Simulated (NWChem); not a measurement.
Species: C₄H₃FOS; SMILES Fc1cocc1S

```xyz
10

F      2.0537     0.1973     0.0000
C      0.7892     0.5764     0.0000
C      0.3103     1.8511     0.0000
O     -1.0360     1.8113     0.0000
C     -1.4202     0.5187     0.0000
C     -0.3324    -0.3106     0.0000
S     -0.1913    -2.0582     0.0000
H      0.7922     2.8239     0.0000
H     -2.4898     0.3273     0.0000
H     -1.5186    -2.3004     0.0000
```
Atoms are numbered in this order, from 1.

Program: NWChem. Coordinates come from a PBE0/def2-SVP optimisation. Total energies of different functionals are on different scales.

```
level                  energy (Ha)  highest occupied level (eV)  orbital gap (eV)  dipole (D)
---------------------  -----------  ---------------------------  ----------------  ----------
PBE/def2-SVP             -726.5431                        -5.24              4.51        1.58
B3LYP/def2-SVP           -727.0825                   (withheld)        (withheld)  (withheld)
PBE0/def2-SVP            -726.5807                        -6.42              6.53        1.77
TPSSh/def2-SVP           -727.0980                        -5.79              5.48        1.73
Hartree-Fock/def2-SVP    -724.6109                        -8.76             12.56        2.05
BLYP/def2-SVP            -726.9850                        -5.02              4.47        1.50
```

Problem. Fill in the missing entries.

Solution. 
- B3LYP/def2-SVP, highest occupied level (eV): -6.13
- B3LYP/def2-SVP, orbital gap (eV): 6.09
- B3LYP/def2-SVP, dipole (D): 1.66
